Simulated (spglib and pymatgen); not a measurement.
Space group Fm-3m (No. 225); a = 9.2080 Å, b = 9.2080 Å, c = 9.2080 Å, α = 90.00°, β = 90.00°, γ = 90.00°

```
atom  site  symmetry       x       y       z
----  ----  --------  ------  ------  ------
K       4b      m-3m  0.5000  0.5000  0.5000
Cs      8c      -43m  0.2500  0.2500  0.2500
Fe      4a      m-3m  0.0000  0.0000  0.0000
F      24e      4m.m  0.0000  0.0000  0.2145
```

### Question
Do the factor-group analysis of the Γ-point phonons.

### Answer
Point group m-3m, 10 atoms in the primitive cell, 30 modes. Γ = A1g + Eg + T1g + 2T2g + 5T1u + T2u. Acoustic: T1u. IR active: 4T1u. Raman active: A1g + Eg + 2T2g. Silent: T1g + T2u. (Labels as in phonopy's character tables, standard setting.)

The structure is the DFT-relaxed one (GGA, GGA+U or r2SCAN) of Materials Project entry mp-559454. Analysis: spglib and pymatgen, 0.01 Å.
